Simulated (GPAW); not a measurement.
# wurtzite (GaN)₁₋ₓ(InN)ₓ at x = 0.125: the N K absorption edge, part 2 of 3

Aim: the N K edge in wurtzite (GaN)₁₋ₓ(InN)ₓ at x = 0.125, one member of a composition series.

GPAW 26.7.0; X-ray absorption from dipole matrix elements to empty bands, plane-wave PAW LDA.

So far. Step 3 (Ground state of the crystal): The mesh shows a gap of 1.47 eV. The excited electron is kept all the same, so that all members of the series, with or without a gap, are treated alike.

### Step 5. Spectrum with XCH, N atom 2

The holes are 5.2 Å apart. In GPAW the data set carries the hole's charge, so charge=0 means a charged cell and charge=-1 a neutral one. The excited electron is kept in the cell, where it fills the lowest empty states and screens the hole. After the field has converged, empty bands are computed with the density fixed and the dipole matrix elements are summed.

The absorber has 2 Ga at 1.93 Å, 1 Ga at 1.95 Å and 1 In at 2.09 Å (distorted tetrahedral).

xas.py reads:

```python
import numpy as np
from ase import Atoms
from ase.parallel import parprint, paropen
from gpaw import GPAW, PW, FermiDirac, Mixer, MixerDif, setup_paths
from gpaw.test import gen
setup_paths.insert(0, '.')
gen('N', name='fch1s', xcname='LDA', corehole=(1, 0, 1), write_xml=True)
from gpaw.mpi import world
world.barrier()

atoms = Atoms('GaNGaNInNGaNGaNGaNGaNGaN',
    cell=[[6.467, 0, 0],
     [0, 5.600586, 0],
     [0, 0, 5.24975]],
    scaled_positions=[[0.9945167, 0.9997554, 0.001355],
     [0.9847167, 0.3237138, 0.1297422],
     [0.9947975, 0.329849, 0.5006572],
     [0.9980262, 0.9984484, 0.6264015],
     [0.2498358, 0.5007058, 0.0022702],
     [0.2501018, 0.8581405, 0.1281781],
     [0.2499707, 0.840042, 0.5002009],
     [0.2495884, 0.4999549, 0.5960809],
     [0.5054391, 0.0000879, 0.0008586],
     [0.5151621, 0.3240294, 0.1295002],
     [0.5043017, 0.330121, 0.5002817],
     [0.5018841, 0.9987726, 0.6260657],
     [0.7500214, 0.499337, 0.0007362],
     [0.7497462, 0.8280279, 0.1255846],
     [0.7498882, 0.8314868, 0.5005781],
     [0.7495231, 0.5010821, 0.6266305]],
    pbc=True)
atoms.calc = calc = GPAW(legacy_gpaw=True, mode=PW(500, force_complex_dtype=True), xc='LDA', setups={1: 'fch1s'},
    kpts={'size': (3, 3, 3), 'gamma': True}, occupations=FermiDirac(0.04),
    charge=-1, mixer=Mixer(0.1, 5, 50), maxiter=150,
    convergence={'density': 0.0001, 'eigenstates': 1e-6}, txt='scf.txt')
energy = atoms.get_potential_energy() + calc.get_reference_energy()
ef = calc.get_fermi_level()
out = dict(energy=energy, fermi=ef, forces=atoms.get_forces().tolist())
parprint(f'all-electron energy {energy:.4f} eV, Fermi level {ef:.4f} eV')
ev = np.array([[calc.get_eigenvalues(k, s) for k in range(len(calc.get_ibz_k_points()))] for s in range(calc.get_number_of_spins())])
out['homo'], out['lumo'], out['counts'] = ev[ev < ef].max(), ev[ev > ef].min(), sorted(set((ev < ef).sum((0, 2)).tolist()))
out['filled'] = (ev[:, 0] < ef).sum(1).tolist()

from ase.units import Ha
from gpaw.xas import dipole_matrix_elements
nb = int(calc.get_number_of_electrons() / 2) + 99
top, nb = nb, nb + 8 + nb // 12
nscf = calc.fixed_density(kpts={'size': (4, 4, 4), 'gamma': True}, nbands=nb,
    convergence={'bands': top, 'eigenstates': 5e-3}, maxiter=60, txt='nscf.txt')
cell = atoms.cell.array
ops = [cell.T @ U.T @ np.linalg.inv(cell.T) for U in nscf.wfs.kd.symmetry.op_scc]
filled = [37]  # bands filled in the ground state, by spin
E = np.arange(-6, 30, 0.1)
fwhm = np.interp(E, [4, 25], [0.9, 3.5])
Y, X, zero, highest = 0, 0, 1e9, 1e9
for spin in range(nscf.get_number_of_spins()):
    wfs = nscf.wfs
    mine = wfs.bd.get_slice()  # this rank's bands
    A = dipole_matrix_elements(wfs.setups[1])
    eps = np.zeros((wfs.kd.nibzkpts, nb))
    d = np.zeros((3, A.shape[1], wfs.kd.nibzkpts, nb), complex)
    for kpt in wfs.kpt_u:
        if kpt.s == spin and 1 in kpt.P_ani:
            eps[kpt.k, mine] = kpt.eps_n * Ha
            d[:, :, kpt.k, mine] = (kpt.weight * wfs.nspins / 2) ** 0.5 * np.inner(A, kpt.P_ani[1])
    world.sum(eps)
    world.sum(d)
    T = np.einsum('amkn,bmkn->abkn', d, d.conj()).real
    T = sum(np.einsum('ai,ijkn,bj->abkn', R, T, R) for R in ops) / len(ops)
    empty = np.ones_like(eps, bool) & (np.arange(nb) >= filled[spin])
    zero, highest = min(zero, eps[empty].min()), min(highest, eps[:, top - 1].min())
    lines = [(eps, T, empty)] if spin == 0 else lines + [(eps, T, empty)]
for eps, T, empty in lines:
    f = np.einsum('aakn->akn', T).reshape(3, -1)
    x = eps.ravel() - zero
    w = np.interp(x, E, fwhm) / 2.35482
    g = np.exp(-0.5 * ((E[:, None] - x) / w) ** 2) / (w * (2 * np.pi) ** 0.5)
    Y = Y + (f * empty.ravel()) @ g.T
    X = X + (f * ~empty.ravel()) @ g.T
out.update(E=E.round(2).tolist(), xas=Y.tolist(), xes=X.tolist(), zero=zero, valid=highest - zero, nk=len(eps), nb=nb)
for i in range(0, len(E), 10):
    parprint(f'{E[i]:7.2f}', *(f'{v:10.3e}' for v in Y[:, i]))
import json
with paropen('out.json', 'w') as f:
    json.dump(out, f)
```

On the command line:

```sh
$ OMP_NUM_THREADS=1 mpirun -n 4 gpaw python xas.py
```

Numbers of over 12 decimals in the logs are rounded to 6 here.

What it wrote:

```text
Input parameters:
  charge: -1
  convergence: {density: 0.0001,
                eigenstates: 1e-06}
  kpts: {gamma: True,
         size: (3, 3, 3)}
  maxiter: 150
  mixer: {backend: pulay,
          beta: 0.1,
          method: separate,
          nmaxold: 5,
          weight: 50}
  mode: {ecut: 500.0,
         force_complex_dtype: True,
         name: pw}
  occupations: {fixmagmom: False,
                name: fermi-dirac,
                width: 0.04}
  setups: {1: fch1s}

Initialize ...

[... PAW data sets ...]

Reference energy: -540840.938443  # eV

Spin-paired calculation

[... convergence settings ...]
Symmetries present (total): 1
  [... symmetry matrices ...]

27 k-points: 3 x 3 x 3 Monkhorst-Pack grid
14 k-points in the irreducible part of the Brillouin zone
       k-points in crystal coordinates                weights
   0:     0.00000000    0.00000000    0.00000000          1/27
   1:     0.00000000    0.00000000    0.33333333          2/27
   2:     0.00000000    0.33333333   -0.33333333          2/27
   3:     0.00000000    0.33333333    0.00000000          2/27
   4:     0.00000000    0.33333333    0.33333333          2/27
   5:     0.33333333   -0.33333333   -0.33333333          2/27
   6:     0.33333333   -0.33333333    0.00000000          2/27
   7:     0.33333333   -0.33333333    0.33333333          2/27
   8:     0.33333333    0.00000000   -0.33333333          2/27
   9:     0.33333333    0.00000000    0.00000000          2/27
          ...
  13:     0.33333333    0.33333333    0.33333333          2/27

Wave functions: Plane wave expansion
  Cutoff energy: 500.000 eV
  Number of coefficients (min, max): 4802, 4854
  Pulay-stress correction: 0.000000 eV/Ang^3 (de/decut=0.000000)
  Using FFTW library
  Wavefunction extrapolation:
    Improved wavefunction reuse through dual PAW basis

Occupation numbers: Fermi-Dirac:
  width: 0.0400  # eV

Eigensolver
   Davidson(niter=2)

Densities:
  Coarse grid: 35*30*28 grid
  Fine grid: 70*60*56 grid
  Total Charge: 0.000000

Density mixing:
  Method: separate
  Backend: pulay
  Linear mixing parameter: 0.1
  old densities: 5
  Width of damping distribution: 1.1
  Damping of long wavelength oscillations: 50

[... Hamiltonian set-up ...]
Number of atoms: 16
Number of atomic orbitals: 69
Number of bands in calculation: 49
Number of valence electrons: 75
Bands to converge: occupied

... initialized

Initializing position-dependent things.

Density initialized from atomic densities
Creating initial wave functions:
  49 bands from LCAO basis set

Positions:
   0 Ga     6.431539    5.599216    0.007113    ( 0.0000,  0.0000,  0.0000)
   1 N      6.368163    1.812987    0.681114    ( 0.0000,  0.0000,  0.0000)
   2 Ga     6.433355    1.847348    2.628325    ( 0.0000,  0.0000,  0.0000)
   3 N      6.454235    5.591896    3.288451    ( 0.0000,  0.0000,  0.0000)
   4 In     1.615688    2.804246    0.011918    ( 0.0000,  0.0000,  0.0000)
   5 N      1.617408    4.806090    0.672903    ( 0.0000,  0.0000,  0.0000)
   6 Ga     1.616561    4.704727    2.625930    ( 0.0000,  0.0000,  0.0000)
[...]
13 N      4.848609    4.637441    0.659288    ( 0.0000,  0.0000,  0.0000)
  14 Ga     4.849527    4.656813    2.627910    ( 0.0000,  0.0000,  0.0000)
  15 N      4.847166    2.806353    3.289653    ( 0.0000,  0.0000,  0.0000)

Unit cell:
           periodic     x           y           z      points  spacing
  1. axis:    yes    6.467000    0.000000    0.000000    35     0.1848
  2. axis:    yes    0.000000    5.600586    0.000000    30     0.1867
  3. axis:    yes    0.000000    0.000000    5.249750    28     0.1875

  Lengths:   6.467000   5.600586   5.249750
  Angles:   90.000000  90.000000  90.000000

Effective grid spacing dv^(1/3) = 0.1863

iter:   1  -137.743966
iter:   2  -129.044386   -0.99  -0.67
iter:   3  -119.482847   -0.24  -0.77
iter:   4  -119.311786   -1.76  -1.17
iter:   5  -119.506465   -1.63  -1.22
iter:   6  -119.153168   -1.20  -1.58
iter:   7  -118.919146   -1.84  -1.69
iter:   8  -118.909148   -3.26  -2.37
iter:   9  -118.909531c  -3.74  -2.54
iter:  10  -118.906453c  -3.73  -2.51
iter:  11  -118.906392c  -4.13  -2.91
iter:  12  -118.906060c  -4.84  -3.03
iter:  13  -118.906043c  -5.64  -3.26
iter:  14  -118.906007c  -5.59  -3.32
iter:  15  -118.905999c  -6.55c -3.63
iter:  16  -118.905993c  -6.87c -3.75
iter:  17  -118.905993c  -6.94c -3.97
iter:  18  -118.905992c  -7.50c -4.31c

Converged after 18 iterations.

Dipole moment: (9.618213, 6.078269, -5.839349) |e|*Ang

Energy contributions relative to reference atoms: (reference = -540840.938443)

Kinetic:       +242.715790
Potential:     -213.254695
External:        +0.000000
XC:            -148.179348
Entropy (-ST):   -0.016956
Local:           -0.179262
SIC:             +0.000000
--------------------------
Free energy:   -118.914470
Extrapolated:  -118.905992

Showing only first 2 kpts
 Kpt  Band  Eigenvalues  Occupancy
  0    35      5.96468    2.00000
  0    36      6.01767    2.00000
  0    37      7.40836    2.00000
  0    38      9.91643    0.00081

  1    35      5.74639    2.00000
  1    36      5.78206    2.00000
  1    37      9.03235    2.00000
[...]
Fermi level: 9.60415

No gap
No difference between direct/indirect transitions

Forces in eV/Ang:
  0 Ga    0.22853   -1.29555   -0.44406
  1 N    -0.58195   -0.42436    0.44746
  2 Ga    0.21327    0.12561    1.26490
  3 N    -0.09705    0.39083   -0.12440
  4 In    0.76230    0.58255   -0.46667
  5 N    -0.27812    0.45732    0.14862
  6 Ga    0.18478   -0.01199    0.07135
[...]
13 N     0.34024    0.07511    0.08113
 14 Ga   -0.18833    0.08151    0.17176
 15 N     0.25814   -0.21291   -0.11137
Scalar-relativistic atomic LDA calculation for N (Nitrogen, Z=7)
Core hole in 1s state (1s occupation: 1.0)
300 radial gridpoints.
|------------------------------------------------|
|------------------------------------------------|
[... the atom generator's iteration count ...]

Energy contributions:
-------------------------
Kinetic:      +38.530757
XC:            -4.452581
Potential:    -72.816894
-------------------------
Total:        -38.738717

state      eigenvalue         ekin         rmax
-----------------------------------------------
1s^1.0 :   -16.643762    23.347388        0.145
2s^2.0 :    -1.332146     3.154276        0.915
2p^3.0 :    -0.925852     2.958273        0.782
-----------------------------------------------
(units: Bohr and Hartree)

Generating PAW setup
Kinetic energy of the core from tauc = 23.362075
Cutoffs:
rc(s)=1.140
rc(p)=1.000
rc(d)=1.090
rc(vbar)=1.120
rc(comp)=1.090
rc(nct)=1.140

Kinetic energy of the core states: 23.347388
Charge: 1.0
Core electrons: 1.0
Valence electrons: 5.0
Pseudo-core charge: 0.003881
Shape function alpha=8.417
Pseudo-electron charge 4.904142
state    eigenvalue         norm
--------------------------------
2s(2) :    -1.332146     1.098259
*s    :    -0.332146
2p(3) :    -0.925852     0.901248
*p    :     0.074148
*d    :     0.000000
--------------------------------

Diagonalizing with gridspacing h=0.050

state   all-electron     PAW
-------------------------------
2s:      -1.332146    -1.333594
2p:      -0.925852    -0.929974
*d:                   -0.063788
*f:                   -0.013854
-------------------------------
all-electron energy -540959.8444 eV, Fermi level 9.6041 eV
[...]
27.00  9.373e-05  1.032e-04  7.190e-05
  28.00  9.676e-05  9.735e-05  6.338e-05
  29.00  9.535e-05  8.484e-05  5.919e-05
```

Wall time 94 s (4 MPI ranks of Intel Xeon Platinum 8488C (Sapphire Rapids), shared host); peak memory 0.49 GiB; 6.3 min of CPU time.

The N K spectrum, N atom 2, excited-electron core hole (neutral cell) (energy from the bottom of the conduction band, which holds the excited electron; intensity scaled to a mean of 1 over the first 20 eV):

| E (eV) | isotropic | ε ∥ x | ε ∥ y | ε ∥ z |
| --- | --- | --- | --- | --- |
| -2.0 | 0.00 | 0.00 | 0.00 | 0.00 |
| -1.5 | 0.00 | 0.00 | 0.00 | 0.00 |
| -1.0 | 0.00 | 0.00 | 0.00 | 0.00 |
| -0.5 | 0.00 | 0.00 | 0.00 | 0.00 |
| 0.0 | 0.00 | 0.00 | 0.00 | 0.00 |
| 0.5 | 0.02 | 0.04 | 0.02 | 0.01 |
| 1.0 | 0.08 | 0.10 | 0.09 | 0.06 |
| 1.5 | 0.20 | 0.25 | 0.19 | 0.18 |
| 2.0 | 0.44 | 0.54 | 0.38 | 0.39 |
| 2.5 | 0.90 | 0.96 | 0.84 | 0.91 |
| 3.0 | 1.52 | 1.39 | 1.42 | 1.75 |
| 3.5 | 1.89 | 1.67 | 1.84 | 2.18 |
| 4.0 | 2.23 | 1.95 | 2.21 | 2.52 |
| 4.5 | 2.22 | 2.12 | 2.20 | 2.34 |
| 5.0 | 2.47 | 2.45 | 2.69 | 2.27 |
| 5.5 | 3.04 | 3.03 | 3.37 | 2.73 |
| 6.0 | 2.87 | 2.72 | 3.19 | 2.69 |
| 6.5 | 2.20 | 1.94 | 2.35 | 2.31 |
| 7.0 | 1.63 | 1.31 | 1.60 | 1.98 |
| 7.5 | 1.43 | 1.13 | 1.27 | 1.90 |
| 8.0 | 1.34 | 1.21 | 1.12 | 1.70 |
| 8.5 | 1.14 | 1.19 | 0.95 | 1.26 |
| 9.0 | 0.96 | 1.06 | 0.92 | 0.90 |
| 9.5 | 0.91 | 1.03 | 1.01 | 0.70 |
| 10.0 | 0.93 | 1.10 | 1.11 | 0.58 |
| 10.5 | 0.93 | 1.16 | 1.13 | 0.51 |
| 11.0 | 0.90 | 1.13 | 1.08 | 0.50 |
| 11.5 | 0.82 | 1.01 | 0.93 | 0.53 |
| 12.0 | 0.71 | 0.83 | 0.72 | 0.58 |
| 12.5 | 0.60 | 0.64 | 0.53 | 0.63 |
| 13.0 | 0.51 | 0.48 | 0.39 | 0.65 |
| 13.5 | 0.44 | 0.37 | 0.31 | 0.62 |
| 14.0 | 0.38 | 0.30 | 0.27 | 0.57 |
| 14.5 | 0.36 | 0.28 | 0.27 | 0.53 |
| 15.0 | 0.37 | 0.29 | 0.31 | 0.52 |
| 15.5 | 0.41 | 0.34 | 0.37 | 0.53 |
| 16.0 | 0.45 | 0.38 | 0.43 | 0.54 |
| 16.5 | 0.49 | 0.41 | 0.47 | 0.57 |
| 17.0 | 0.51 | 0.43 | 0.50 | 0.62 |
| 17.5 | 0.55 | 0.44 | 0.52 | 0.67 |
| 18.0 | 0.59 | 0.47 | 0.56 | 0.72 |
| 18.5 | 0.64 | 0.52 | 0.62 | 0.76 |
| 19.0 | 0.68 | 0.59 | 0.69 | 0.78 |
| 19.5 | 0.73 | 0.65 | 0.77 | 0.77 |
| 20.0 | 0.77 | 0.70 | 0.85 | 0.76 |
| 20.5 | 0.82 | 0.76 | 0.93 | 0.77 |
| 21.0 | 0.88 | 0.81 | 1.01 | 0.82 |
| 21.5 | 0.94 | 0.87 | 1.06 | 0.89 |
| 22.0 | 0.99 | 0.91 | 1.09 | 0.98 |
| 22.5 | 1.02 | 0.93 | 1.07 | 1.05 |
| 23.0 | 1.02 | 0.93 | 1.03 | 1.10 |
| 23.5 | 0.99 | 0.90 | 0.97 | 1.10 |
| 24.0 | 0.94 | 0.85 | 0.91 | 1.06 |
| 24.5 | 0.88 | 0.80 | 0.86 | 0.98 |
| 25.0 | 0.83 | 0.76 | 0.84 | 0.88 |
| 25.5 | 0.78 | 0.74 | 0.83 | 0.78 |

Main maxima below 24 eV (height): 4.2 eV (2.27), 5.6 eV (3.08) and 22.7 eV (1.02). A K edge sees empty p states on the absorber.

The total-energy difference is 402.50 eV. One term is added: -7.76 eV, since the hole is spin-paired here and a spin-polarised one costs that much less in the free atom (computed apart). The photon energy is then 394.74 eV. The functional leaves an error in such absolute values: in the free atom LDA prices this hole 3.5 eV below PBE (computed apart), and PBE is itself good to a few eV.

### Step 6. Cell without a hole, the energy reference

The absorbing element, whose data set is made anew, changes for the next run, so it gets a reference energy of its own.

scf.py reads:

```python
import numpy as np
from ase import Atoms
from ase.parallel import parprint, paropen
from gpaw import GPAW, PW, FermiDirac, Mixer, MixerDif, setup_paths
from gpaw.test import gen
setup_paths.insert(0, '.')
gen('Ga', name='nch1s', xcname='LDA', corehole=(1, 0, 0), write_xml=True)
from gpaw.mpi import world
world.barrier()

atoms = Atoms('GaNGaNInNGaNGaNGaNGaNGaN',
    cell=[[6.467, 0, 0],
     [0, 5.600586, 0],
     [0, 0, 5.24975]],
    scaled_positions=[[0.9945167, 0.9997554, 0.001355],
     [0.9847167, 0.3237138, 0.1297422],
     [0.9947975, 0.329849, 0.5006572],
     [0.9980262, 0.9984484, 0.6264015],
     [0.2498358, 0.5007058, 0.0022702],
     [0.2501018, 0.8581405, 0.1281781],
     [0.2499707, 0.840042, 0.5002009],
     [0.2495884, 0.4999549, 0.5960809],
     [0.5054391, 0.0000879, 0.0008586],
     [0.5151621, 0.3240294, 0.1295002],
     [0.5043017, 0.330121, 0.5002817],
     [0.5018841, 0.9987726, 0.6260657],
     [0.7500214, 0.499337, 0.0007362],
     [0.7497462, 0.8280279, 0.1255846],
     [0.7498882, 0.8314868, 0.5005781],
     [0.7495231, 0.5010821, 0.6266305]],
    pbc=True)
atoms.calc = calc = GPAW(legacy_gpaw=True, mode=PW(500, force_complex_dtype=True), xc='LDA', setups={0: 'nch1s'},
    kpts={'size': (3, 3, 3), 'gamma': True}, occupations=FermiDirac(0.02),
    charge=0, mixer=Mixer(0.1, 5, 50), maxiter=150,
    convergence={'density': 0.0001, 'eigenstates': 1e-6}, txt='scf.txt')
energy = atoms.get_potential_energy() + calc.get_reference_energy()
ef = calc.get_fermi_level()
out = dict(energy=energy, fermi=ef, forces=atoms.get_forces().tolist())
parprint(f'all-electron energy {energy:.4f} eV, Fermi level {ef:.4f} eV')
ev = np.array([[calc.get_eigenvalues(k, s) for k in range(len(calc.get_ibz_k_points()))] for s in range(calc.get_number_of_spins())])
out['homo'], out['lumo'], out['counts'] = ev[ev < ef].max(), ev[ev > ef].min(), sorted(set((ev < ef).sum((0, 2)).tolist()))
out['filled'] = (ev[:, 0] < ef).sum(1).tolist()
import json
with paropen('out.json', 'w') as f:
    json.dump(out, f)
```

On the command line:

```sh
$ OMP_NUM_THREADS=1 mpirun -n 4 gpaw python scf.py
```

What it wrote:

```text
Input parameters:
  convergence: {density: 0.0001,
                eigenstates: 1e-06}
  kpts: {gamma: True,
         size: (3, 3, 3)}
  maxiter: 150
  mixer: {backend: pulay,
          beta: 0.1,
          method: separate,
          nmaxold: 5,
          weight: 50}
  mode: {ecut: 500.0,
         force_complex_dtype: True,
         name: pw}
  occupations: {fixmagmom: False,
                name: fermi-dirac,
[...]
4s(2) :    -0.336865     1.140380
*s    :     0.663135
4p(1) :    -0.100461     1.012264
*p    :     0.899539
*d    :     0.000000
--------------------------------

Diagonalizing with gridspacing h=0.050

state   all-electron     PAW
-------------------------------
4s:      -0.336865    -0.337024
4p:      -0.100461    -0.100552
*d:                    0.030615
*f:                    0.065359
-------------------------------
all-electron energy -541362.3407 eV, Fermi level 6.8129 eV
[key lines of the parts left out:]
Converged after 14 iterations.
Dipole moment: (8.733664, 6.224830, -5.752223) |e|*Ang
Free energy:   -104.661979
Fermi level: 6.81289
```

Run time: 21 s. Hardware: 4 MPI ranks; peak memory 0.28 GiB; 84 s of CPU time.

Reference energy: -541362.341 eV with the cores included.

[end of part 2 of 3]

[Banner, clock and machine lines of the logs are left out without a mark of their own.]

[Logs are printed without paths, hosts, clocks, repeated set-up lines and the standing remarks that a program may print on its own settings, such as how far it seeks lower states.]

[Hosts, paths, dates, database ids (printed as entryN), source tags and the programs' standing remarks are cut or masked in the printed files.]

[Lists of maxima count a maximum above −3 eV only where it reaches 4 % of the highest in the window and stands out from its surroundings by 2 % of it (1.5 % where it reaches 55 %); shoulders and weaker maxima are passed over, and of the rest the first, up to two pre-edge ones and the few strongest are named.]
